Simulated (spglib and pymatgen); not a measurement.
# Ti2SnC structure problem

An unreduced description of a crystal follows.

```xyz
8
Lattice="-1.3969 2.3949 1.5373 5.9330 -7.3970 10.3775 7.5252 -4.7061 10.9010" Properties=species:S:1:pos:R:3 pbc="T T T"
C      3.5781    -3.1006     9.7785
C      1.3100    -0.5995     3.8211
Sn     6.1741    -5.0508    11.9068
Sn     9.9040    -8.2514    17.0138
Ti     8.4011    -6.5940    13.0660
Ti     4.6711    -3.3934     7.9590
Ti     5.4740    -2.5118    10.5841
Ti     7.6771    -6.7082    15.8547
```

Problem. Reduce this cell to its standard setting and name the space group.

Solution. Hexagonal, point group 6/mmm, Pearson symbol hP8; the primitive cell holds 8 atoms. Sites, in one of the equivalent choices of origin:

Space group P6₃/mmc (No. 194); a = b = 3.1702 Å, c = 13.6952 Å, α = β = 90.00°, γ = 120.00°

```
atom  site  symmetry       x       y       z
----  ----  --------  ------  ------  ------
Ti      4f       3m.  0.3333  0.6667  0.0813
Sn      2d      -6m2  0.6667  0.3333  0.2500
C       2a      -3m.  0.0000  0.0000  0.0000
```

The structure is the DFT-relaxed one (GGA, GGA+U or r2SCAN) of Materials Project entry mp-3871. (spglib and pymatgen; tolerance 0.01 Å.)
